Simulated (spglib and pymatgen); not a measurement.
```yaml
crystal:
  lattice:
    - [4.71043, 0.00000, 0.00000]
    - [0.00000, 4.71043, 0.00000]
    - [0.00000, 0.00000, 4.71043]
  atoms:
    - { symbol: V, position: [0.00000, 0.50000, 0.75591] }
    - { symbol: V, position: [0.00000, 0.50000, 0.24409] }
    - { symbol: V, position: [0.75591, 0.00000, 0.50000] }
    - { symbol: V, position: [0.24409, 0.00000, 0.50000] }
    - { symbol: V, position: [0.50000, 0.75591, 0.00000] }
    - { symbol: V, position: [0.50000, 0.24409, 0.00000] }
    - { symbol: Si, position: [0.00000, 0.00000, 0.00000] }
    - { symbol: Ge, position: [0.50000, 0.50000, 0.50000] }
```

Q: Give it as an XYZ file.

A: 
```xyz
8
Lattice="4.7104 0.0000 0.0000 0.0000 4.7104 0.0000 0.0000 0.0000 4.7104" Properties=species:S:1:pos:R:3 pbc="T T T"
V      0.0000     2.3552     3.5607
V      0.0000     2.3552     1.1498
V      3.5607     0.0000     2.3552
V      1.1498     0.0000     2.3552
V      2.3552     3.5607     0.0000
V      2.3552     1.1498     0.0000
Si     0.0000     0.0000     0.0000
Ge     2.3552     2.3552     2.3552
```

Structure: Materials Project mp-1216453, relaxed with DFT. By spglib and pymatgen, symprec 0.01 Å.
